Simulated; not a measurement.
# Changing one interface of Al/AlN/Al, part 5 of 6

The clean Al/AlN/Al junction against two with a changed interface. Both electrodes are Al fcc(001); the barrier is AlN rock salt(001) (non-polar). In the first transport cell, after relaxation, the nearest pair of electrode and barrier is Al–N at 2.22 Å, along the normal, at the lower face and Al–N at 2.22 Å, along the normal, at the upper one. Added layers are forced onto the same net, whatever their own spacing. All share a net of side 2.878 Å, which strains the lower electrode by +0.8 % and the barrier by +0.0 %, against typed lattice constants near PBE's. The first steps treat the bulk electrodes alone.

PBE DFT, plane waves, PAW files (the session's first sound run).

So far, transmission at the Fermi level (a spin, zone mean): step 4 (T(E) of the junction, inserted clean, atomic planes in the barrier 4) 0.00408; step 5 (conductance, inserted clean, atomic planes in the barrier 4) 0.00631; step 7 (transmission over a wide range of energy, inserted 1 monolayer of Hf at the …) 0.00256.

### 8. Conductance on a fine mesh, inserted 1 monolayer of Hf at the left face, gap between the electrodes 12.77 Å

Level of this step: PBE DFT, plane waves, PAW files; ballistic transmission by layer matching between semi-infinite leads.

The conductance of the changed junction, on the mesh and energies of the first conductance run.

File input.yaml:

```yaml
crystal:
  lattice:
    - [2.878, 0.0, 0.0]
    - [0.0, 2.878, 0.0]
    - [0.0, 0.0, 54.7684539556]
  atoms:
    - { symbol: Al, position: [0.5, 0.5, 0.1278108016] }
    - { symbol: Al, position: [0.0, 0.0, 0.1641165392] }
    - { symbol: Al, position: [0.5, 0.5, 0.2004222768] }
    - { symbol: Al, position: [0.0, 0.0, 0.2367280144] }
    - { symbol: Al, position: [0.5, 0.5, 0.273033752] }
    - { symbol: Al, position: [0.0, 0.0, 0.3093394896] }
    - { symbol: Al, position: [0.5, 0.5, 0.3456452272] }
    - { symbol: Al, position: [0.0, 0.0, 0.3834339032] }
    - { symbol: Hf, position: [0.5, 0.5, 0.4231313348] }
    - { symbol: "N", position: [0.5, 0.5, 0.4653116092] }
    - { symbol: Al, position: [0.0, 0.0, 0.4644916547] }
    - { symbol: "N", position: [0.0, 0.0, 0.5023918742] }
    - { symbol: Al, position: [0.5, 0.5, 0.5020332538] }
    - { symbol: "N", position: [0.5, 0.5, 0.5396439346] }
    - { symbol: Al, position: [0.0, 0.0, 0.5391313475] }
    - { symbol: "N", position: [0.0, 0.0, 0.5768490781] }
    - { symbol: Al, position: [0.5, 0.5, 0.5766983268] }
    - { symbol: Al, position: [0.0, 0.0, 0.6166660339] }
    - { symbol: Al, position: [0.5, 0.5, 0.6543547728] }
    - { symbol: Al, position: [0.0, 0.0, 0.6906605104] }
    - { symbol: Al, position: [0.5, 0.5, 0.726966248] }
    - { symbol: Al, position: [0.0, 0.0, 0.7632719856] }
    - { symbol: Al, position: [0.5, 0.5, 0.7995777232] }
    - { symbol: Al, position: [0.0, 0.0, 0.8358834608] }
    - { symbol: Al, position: [0.5, 0.5, 0.8721891984] }
kpoints:
  mp_grid: { grid: [10, 10, 1] }
scf:
  occupations: { method: fermi_dirac, width: 0.1 }
  max_iter: 150
hamiltonian:
  xc: pbe
output:
  transmission:
    kmesh: [26, 26]
    e_range: [-0.26, 0.27]
    de: 0.0375
    leads: [[3, 4], [21, 22]]
```

Started as:

```console
$ dft run input.yaml --threads 4 --pin off --max-ram 10240MiB --backend cpu --events-out ev --progress --plain --runs-dir out
```

Numbers of over 12 decimals in the logs are rounded to 6 here.

Output:

```text
[...]
Crystal: 25 atoms, lattice volume = 453.641 Å³
Basis set: ecut = 420 eV, 8851 PW (Γ)
Bands: 78, of which v1, the nominal top of the filled ones, is band 53 counted from 1 (52 counted from 0)
Symmetry: 8 space group operations
[...]
k-points: 21 of 100
[...]
SCF iter   1: F=—  HF=-28015.203920 eV  |F-HF|=—  |Δ(HF+E_count)|=         —  Δρ=4.78e-3  dr2=1.99e1  ethr=1.77e-3  ⟨swp⟩=10.7  Hψ=9918  notcnv=0  defer=52
[...]
SCF iter   8: F=-28015.076827 eV  HF=-28015.076827 eV  |F-HF|=2.62e-8  |Δ(HF+E_count)|=   4.11e-7  Δρ=3.60e-6  dr2=8.26e-8  ethr=9.43e-11  ⟨swp⟩=19.4  Hψ=8937  notcnv=0
SCF 1 converged in 8 iterations: F = -28015.076827 eV  dr2 = 8.26e-8
[...]
transmission: 422 of 4200 steps passed
transmission: 840 of 4200 steps passed
[...]
transmission: 4200 of 4200 steps passed
SCF converged after 8 iterations
Free energy (F): -28015.076827 eV
[...]
Internal energy: -28014.799162 eV  (E = F + TS)
E sigma→0 (E₀):  -28014.937994 eV
Entropy (-TS):   -0.277665 eV (-11.107 meV/atom)
Fermi energy:    6.626587 eV
[...]
--- Band table (eV; the first three rows and the last of 21) ---
  k-point 0: bands = [... 49 lower, 8.5698, 8.8435, 9.2994, 9.5879, 10.2657, 10.3143, 10.4201, 10.5038, ... 21 higher]
  k-point 1: bands = [... 49 lower, 8.5258, 9.0409, 9.2724, 9.3032, 9.3264, 9.6431, 9.6617, 9.8700, ... 21 higher]
  k-point 2: bands = [... 49 lower, 6.8993, 6.9579, 7.2330, 7.5848, 7.6404, 7.8692, 8.0207, 8.4348, ... 21 higher]
  k-point 20: bands = [... 49 lower, 5.4185, 5.4988, 5.4988, 5.7367, 5.9336, 5.9881, 5.9881, 6.0325, ... 21 higher]
--- Transmission ---
  basis      : 69 plane waves across, 40 finite elements along
  points     : 105, standing for a mesh of 26 x 26
[...]
filled         : 0.5 meV under the level at which it is neutral
    channels       : 1.569527e0 a spin
[...]
slowest decay  : 0.0139 /Å at (0.5000, 0.4615)
[...]
filled         : 15.6 meV under the level at which it is neutral
    channels       : 1.569527e0 a spin
[...]
slowest decay  : 0.0183 /Å at (0.5000, 0.4615)
  junction   : crystal 0 to crystal 1, 13.26 to 40.11 Å
    transmission   : 8.513388e-3 a spin
[...]
resistance     : 1.3478e-1 Ω µm² beyond half of each lead's own
```

Elapsed: 1.9 min, on 4 threads of Arm Neoverse V1, shared host; peak memory 1.4 GiB.

This step gave:

```
transmission at the Fermi level (a spin, zone mean) : 0.008513
channels of the lower lead                          : 1.570
channels of the upper lead                          : 1.570
ballistic conductance of the lower lead             : 1.49e15 S/m²
junction conductance                                : 7.38e12 S/m²
error estimates by source, in the log's order       : 3.5, 0, 23.4, 65.2, 0.5 %
resistance-area product beyond the leads            : 0.1348 Ω um²
```

One spin. The transmission, zone mean by energy, zero at the Fermi level:

| energy (eV) | transmission, zone mean |
| --- | --- |
| -0.260 | 0.00396 |
| -0.223 | 0.00424 |
| -0.185 | 0.00467 |
| -0.147 | 0.00528 |
| -0.110 | 0.00594 |
| -0.072 | 0.00674 |
| -0.035 | 0.00750 |
| 0.003 | 0.00851 |
| 0.040 | 0.00847 |
| 0.077 | 0.00707 |
| 0.115 | 0.00543 |
| 0.152 | 0.00476 |
| 0.190 | 0.00389 |
| 0.228 | 0.00341 |
| 0.265 | 0.00298 |

One spin. Table of open channels, zone mean by energy, zero at the Fermi level:

| energy (eV) | lower lead | upper lead |
| --- | --- | --- |
| -0.260 | 1.52 | 1.54 |
| -0.223 | 1.53 | 1.52 |
| -0.185 | 1.55 | 1.55 |
| -0.147 | 1.59 | 1.59 |
| -0.110 | 1.59 | 1.62 |
| -0.072 | 1.59 | 1.60 |
| -0.035 | 1.58 | 1.57 |
| 0.003 | 1.57 | 1.57 |
| 0.040 | 1.61 | 1.61 |
| 0.077 | 1.66 | 1.64 |
| 0.115 | 1.65 | 1.66 |
| 0.152 | 1.70 | 1.69 |
| 0.190 | 1.73 | 1.70 |
| 0.228 | 1.75 | 1.75 |
| 0.265 | 1.74 | 1.73 |

Transmission over k1 and k2. At 0.0025 eV from the Fermi level; zeros and values more than six decades under the largest are shown at that floor.

log10 of the mean of each cell. Values, 12 rows by 16 columns:
```
-2.1 -1.8 -2.3 -2.7 -3.0 -3.7 -2.9 -2.0 -1.7 -2.2 -3.5 -3.4 -2.9 -2.6 -2.1 -1.8
-2.1 -2.4 -2.5 -2.8 -3.1 -3.9 -1.9 -1.1 -0.9 -1.3 -2.5 -3.6 -2.9 -2.7 -2.4 -2.4
-2.9 -2.8 -2.9 -3.2 -3.8 -4.4 -3.2 -2.0 -1.6 -2.3 -4.0 -4.5 -3.6 -3.0 -2.8 -2.8
-3.4 -3.5 -3.6 -4.1 -4.8 -4.6 -3.3 -2.7 -2.5 -2.8 -3.8 -4.9 -4.6 -3.9 -3.5 -3.5
-3.6 -2.5 -1.7 -2.6 -3.0 -3.3 -3.7 -3.8 -3.7 -3.8 -3.6 -3.1 -2.9 -1.9 -1.9 -3.2
-2.7 -1.5 -0.9 -1.5 -1.9 -2.7 -3.7 -3.1 -2.8 -3.4 -3.4 -2.4 -1.7 -1.2 -0.9 -2.3
-3.0 -1.8 -1.1 -1.9 -2.2 -2.9 -3.8 -3.4 -3.1 -3.7 -3.5 -2.6 -2.1 -1.4 -1.2 -2.6
-3.7 -3.5 -2.5 -3.3 -4.0 -3.8 -3.5 -3.2 -3.1 -3.3 -3.7 -3.9 -4.1 -2.6 -2.9 -3.6
-3.2 -3.1 -3.1 -3.8 -4.2 -5.2 -3.2 -2.2 -1.9 -2.5 -3.9 -4.8 -4.0 -3.5 -3.1 -3.1
-2.6 -2.7 -2.7 -2.9 -3.5 -4.1 -2.2 -1.5 -1.3 -1.7 -2.7 -4.0 -3.2 -2.8 -2.7 -2.6
-2.0 -2.0 -2.3 -2.8 -3.0 -3.8 -2.1 -1.2 -1.0 -1.5 -2.8 -3.4 -2.9 -2.7 -2.1 -2.0
-2.2 -2.0 -2.1 -2.7 -3.1 -3.6 -3.6 -2.8 -2.5 -3.1 -3.7 -3.4 -2.9 -2.5 -2.0 -2.0
```
Columns: k1 (b1) from -0.5 to 0.462; rows upwards: k2 (b2) from -0.5 to 0.462.

G = 7.4e12 S/m² (1/G = 0.135 Ω µm²), 1.3 times the clean junction, a change inside the error estimates. The largest error estimate is 65 %, from the leads' potential steps. In the worse lead the potential repeats within 54 meV, which the program flags as too much for a lead, so G carries that doubt.

### 9. Relaxation, 18 atoms, inserted 2 monolayer of Ti at the left face

This step: PBE DFT, plane waves, PAW files.

System of this step: Al/2 monolayer of Ti/AlN/Al. The cell holds 18 atoms: 12 Al, 2 Ti and 4 N. Cell: a = 2.878 Å, b = 2.878 Å, c = 42.805 Å, α = 90.0°, β = 90.0°, γ = 90.0°. Vacuum lies along c.

The new interface needs a relaxation of its own, since bond lengths at the faces set the dipole and the overlap. A short slab in vacuum serves: only the barrier and the layers next to it are taken over, and later cells can add or drop layers in the barrier's middle. The dipole correction removes the field that unlike faces would set up across the vacuum.

File input.yaml:

```yaml
crystal:
  lattice:
    - [2.878, 0.0, 0.0]
    - [0.0, 2.878, 0.0]
    - [0.0, 0.0, 42.805180965]
  atoms:
    - { symbol: Al, position: [0.5, 0.5, 0.1868932643] }
    - { symbol: Al, position: [0.0, 0.0, 0.2338376443] }
    - { symbol: Al, position: [0.5, 0.5, 0.2807820242] }
    - { symbol: Al, position: [0.0, 0.0, 0.3277264041] }
    - { symbol: Ti, position: [0.5, 0.5, 0.3746720498] }
    - { symbol: Ti, position: [0.0, 0.0, 0.4284973099] }
    - { symbol: "N", position: [0.0, 0.0, 0.4836308229] }
    - { symbol: Al, position: [0.5, 0.5, 0.4836308229] }
    - { symbol: "N", position: [0.5, 0.5, 0.5311709251] }
    - { symbol: Al, position: [0.0, 0.0, 0.5311709251] }
    - { symbol: "N", position: [0.0, 0.0, 0.5787110273] }
    - { symbol: Al, position: [0.5, 0.5, 0.5787110273] }
    - { symbol: "N", position: [0.5, 0.5, 0.6262511295] }
    - { symbol: Al, position: [0.0, 0.0, 0.6262511295] }
    - { symbol: Al, position: [0.5, 0.5, 0.6722735959] }
    - { symbol: Al, position: [0.0, 0.0, 0.7192179758] }
    - { symbol: Al, position: [0.5, 0.5, 0.7661623557] }
    - { symbol: Al, position: [0.0, 0.0, 0.8131067357] }
kpoints:
  mp_grid: { grid: [8, 8, 1] }
scf:
  occupations: { method: fermi_dirac, width: 0.1 }
  max_iter: 150
hamiltonian:
  xc: pbe
efield:
  axis: 3
  dipole_correction: true
relax:
  f_tol: 0.04
  max_steps: 60
output:
  forces: true
```

Output:

```text
[...]
Crystal: 18 atoms, lattice volume = 354.550 Å³
Basis set: ecut = 420 eV, 6899 PW (Γ), exchange–correlation on 40×40×576 points (8 copies of the dense FFT grid, shifted against one another)
Bands: 58, of which v1, the nominal top of the filled ones, is band 40 counted from 1 (39 counted from 0)
Symmetry: 8 space group operations
[...]
- { symbol: Al, position: [0, 0.0, 0.526681] }
    - { symbol: N, position: [0, 0.0, 0.574398] }
    - { symbol: Al, position: [0.5, 0.5, 0.574172] }
    - { symbol: N, position: [0.5, 0.5, 0.621952] }
    - { symbol: Al, position: [0, 0.0, 0.622280] }
    - { symbol: Al, position: [0.5, 0.5, 0.673663] }
    - { symbol: Al, position: [0, 0.0, 0.722583] }
    - { symbol: Al, position: [0.5, 0.5, 0.769141] }
    - { symbol: Al, position: [0, 0.0, 0.817117] }
[key lines of the parts left out:]
SCF converged after 6 iterations
Free energy (F): -12993.198342 eV
Fermi energy:    5.265405 eV
Dipole field:    D = -0.001547 V/Å  (p = -0.003031 e·Å, saw-weighted, corrected)
Work function:   Φ+ = 4.4406 eV   Φ− = 4.3744 eV
```

Elapsed: 41 s, on 4 threads; peak memory 0.87 GiB.

Relaxation path:

| step | energy less that of the first step (eV) | largest force component (eV/Å) |
| --- | --- | --- |
| 1 | 0.0000 | 1.0495 |
| 2 | -0.2112 | 0.7278 |
| 3 | -0.3339 | 0.3500 |
| 4 | -0.3554 | 0.1535 |
| 5 | -0.3584 | 0.0668 |
| 6 | -0.3591 | 0.0410 |
| 7 | -0.3593 | 0.0094 |

The run keeps the 8 symmetry operations that it works with, so distortions that break them were not tested.

The atoms that moved most (Å):

| atom | dx | dy | dz | length |
| --- | --- | --- | --- | --- |
| Ti5 | 0.000 | 0.000 | 0.277 | 0.277 |
| Al4 | 0.000 | 0.000 | 0.248 | 0.248 |
| Al8 | 0.000 | 0.000 | -0.211 | 0.211 |
| Al3 | 0.000 | 0.000 | 0.199 | 0.199 |
| Al12 | 0.000 | 0.000 | -0.194 | 0.194 |
| Al10 | 0.000 | 0.000 | -0.192 | 0.192 |
| N9 | 0.000 | 0.000 | -0.192 | 0.192 |
| N7 | 0.000 | 0.000 | -0.186 | 0.186 |

The largest force component on a free atom ends at 0.0094 eV/Å. At one or more of this run's solves the program warned of density in the dipole ramp over its bound, where dipole, forces and levels can be off.

### 10. The open system: T(E), inserted 2 monolayer of Ti at the left face, gap between the electrodes 14.56 Å

This step: PBE DFT, plane waves, PAW files; ballistic transmission by layer matching between semi-infinite leads.

System of this step: Al/2 monolayer of Ti/AlN/Al. The cell holds 26 atoms: 20 Al, 2 Ti and 4 N. Cell: a = 2.878 Å, b = 2.878 Å, c = 56.573 Å, α = 90.0°, β = 90.0°, γ = 90.0°. Regions: left electrode, 8 atoms (8 Al); barrier, 10 atoms (2 Ti, 4 N and 4 Al); right electrode, 8 atoms (8 Al). Vacuum lies along c.

A wide window again for the changed junction, to set beside the clean one.

File input.yaml:

```yaml
crystal:
  lattice:
    - [2.878, 0.0, 0.0]
    - [0.0, 2.878, 0.0]
    - [0.0, 0.0, 56.5732624253]
  atoms:
    - { symbol: Al, position: [0.5, 0.5, 0.1237333627] }
    - { symbol: Al, position: [0.0, 0.0, 0.1588808694] }
    - { symbol: Al, position: [0.5, 0.5, 0.1940283761] }
    - { symbol: Al, position: [0.0, 0.0, 0.2291758827] }
    - { symbol: Al, position: [0.5, 0.5, 0.2643233894] }
    - { symbol: Al, position: [0.0, 0.0, 0.2994708961] }
    - { symbol: Al, position: [0.5, 0.5, 0.3346184027] }
    - { symbol: Al, position: [0.0, 0.0, 0.3710045749] }
    - { symbol: Ti, position: [0.5, 0.5, 0.4070307264] }
    - { symbol: Ti, position: [0.0, 0.0, 0.4426972519] }
    - { symbol: "N", position: [0.0, 0.0, 0.4812967808] }
    - { symbol: Al, position: [0.5, 0.5, 0.4808462624] }
    - { symbol: "N", position: [0.5, 0.5, 0.5171667825] }
    - { symbol: Al, position: [0.0, 0.0, 0.5171560647] }
    - { symbol: "N", position: [0.0, 0.0, 0.5532601379] }
    - { symbol: Al, position: [0.5, 0.5, 0.5530890173] }
    - { symbol: "N", position: [0.5, 0.5, 0.5892410673] }
    - { symbol: Al, position: [0.0, 0.0, 0.5894894984] }
    - { symbol: Al, position: [0.5, 0.5, 0.6283675179] }
    - { symbol: Al, position: [0.0, 0.0, 0.6653815973] }
    - { symbol: Al, position: [0.5, 0.5, 0.7005291039] }
    - { symbol: Al, position: [0.0, 0.0, 0.7356766106] }
    - { symbol: Al, position: [0.5, 0.5, 0.7708241173] }
    - { symbol: Al, position: [0.0, 0.0, 0.8059716239] }
    - { symbol: Al, position: [0.5, 0.5, 0.8411191306] }
    - { symbol: Al, position: [0.0, 0.0, 0.8762666373] }
kpoints:
  mp_grid: { grid: [10, 10, 1] }
scf:
  occupations: { method: fermi_dirac, width: 0.1 }
  max_iter: 150
hamiltonian:
  xc: pbe
output:
  transmission:
    kmesh: [12, 12]
    e_range: [-3, 3]
    de: 0.1
    leads: [[3, 4], [22, 23]]
  dos: { projected: true, e_range: [-6, 5], de: 0.05 }
  write_potential: true
  write_density: true
  volumetric_format: npy
```

Output:

```text
[...]
Crystal: 26 atoms, lattice volume = 468.590 Å³
Basis set: ecut = 420 eV, 9121 PW (Γ)
Bands: 78, of which v1, the nominal top of the filled ones, is band 52 counted from 1 (51 counted from 0)
Symmetry: 8 space group operations
[...]
k-points: 21 of 100
[...]
--- Transmission ---
  basis      : 69 plane waves across, 44 finite elements along
  points     : 28, standing for a mesh of 12 x 12
[...]
channels       : 1.562500e0 a spin
[...]
slowest decay  : 0.0145 /Å at (0.5000, 0.4167)
[...]
channels       : 1.673611e0 a spin
[...]
junction   : crystal 0 to crystal 1, 13.26 to 41.92 Å
    transmission   : 3.417446e-3 a spin
[...]
[key lines of the parts left out:]
SCF converged after 9 iterations
Free energy (F): -17293.242616 eV
Fermi energy:    6.456497 eV
```

Wall time 94 s (4 threads); peak memory 1.6 GiB; 6 min of CPU time.

At the Fermi level the transmission is 0.0034, as a zone mean for one spin on this coarse mesh. In the worse lead the potential repeats within 54 meV, which the program flags as too much for a lead, so G carries that doubt.

### 11. Conductance, inserted 2 monolayer of Ti at the left face, gap between the electrodes 14.56 Å

The conductance of the changed junction, on the mesh and energies of the first conductance run.

Edit input.yaml of step 10 so:

```diff
@@ -41,9 +41,5 @@
   transmission:
-    kmesh: [12, 12]
-    e_range: [-3, 3]
-    de: 0.1
+    kmesh: [26, 26]
+    e_range: [-0.26, 0.27]
+    de: 0.0375
     leads: [[3, 4], [22, 23]]
-  dos: { projected: true, e_range: [-6, 5], de: 0.05 }
-  write_potential: true
-  write_density: true
-  volumetric_format: npy
```

Output:

```text
[...]
Crystal: 26 atoms, lattice volume = 468.590 Å³
Basis set: ecut = 420 eV, 9121 PW (Γ)
Bands: 78, of which v1, the nominal top of the filled ones, is band 52 counted from 1 (51 counted from 0)
Symmetry: 8 space group operations
[...]
k-points: 21 of 100
[...]
channels       : 1.569527e0 a spin
[...]
slowest decay  : 0.0136 /Å at (0.5000, 0.4615)
[...]
filled         : 16.2 meV under the level at which it is neutral
    channels       : 1.569527e0 a spin
[...]
slowest decay  : 0.0184 /Å at (0.5000, 0.4615)
  junction   : crystal 0 to crystal 1, 13.26 to 41.92 Å
    transmission   : 7.525857e-3 a spin
[...]
resistance     : 1.1074e-1 Ω µm² beyond half of each lead's own
[key lines of the parts left out:]
SCF converged after 9 iterations
Free energy (F): -17293.242616 eV
Fermi energy:    6.456497 eV
```

The job ended after 2.2 min (4 threads; peak memory 1.4 GiB; 8 min of CPU time).

One spin. Table of transmission, zone mean by energy, zero at the Fermi level:

| energy (eV) | transmission, zone mean |
| --- | --- |
| -0.260 | 0.00265 |
| -0.223 | 0.00127 |
| -0.185 | 0.00160 |
| -0.147 | 0.00219 |
| -0.110 | 0.00372 |
| -0.072 | 0.0103 |
| -0.035 | 0.0123 |
| 0.003 | 0.00753 |
| 0.040 | 0.00989 |
| 0.077 | 0.00442 |
| 0.115 | 0.00355 |
| 0.152 | 0.00356 |
| 0.190 | 0.00456 |
| 0.228 | 0.00381 |
| 0.265 | 0.00246 |

G = 9.0e12 S/m² (1/G = 0.111 Ω µm²), 1.5 times the clean junction, a change inside the error estimates. The largest error estimate is 183 %, from the leads' potential steps. In the worse lead the potential repeats within 54 meV, which the program flags as too much for a lead, so G carries that doubt.

### 12. The runs side by side

This step: Conductance with and without an inserted layer.

No new run: the results side by side.

Ladder, by row:

| level | run | G (S/m²) | resistance beyond half of each lead's own (Ω µm²) | core seconds |
| --- | --- | --- | --- | --- |
| clean | converged | 5.89e12 | 0.1691 | 360.6 |
| 1 monolayer of Hf at the left face | converged | 7.38e12 | 0.1348 | 424.7 |
| 2 monolayer of Ti at the left face | converged | 8.98e12 | 0.1107 | 481.9 |

(Continued in part 6 of 6.)

[Logs are printed without paths, hosts, clocks, repeated set-up lines and the standing remarks that a program may print on its own settings, such as how far it seeks lower states.]

[Hosts, paths, dates, database ids (printed as entryN), source tags and the programs' standing remarks are cut or masked in the printed files.]
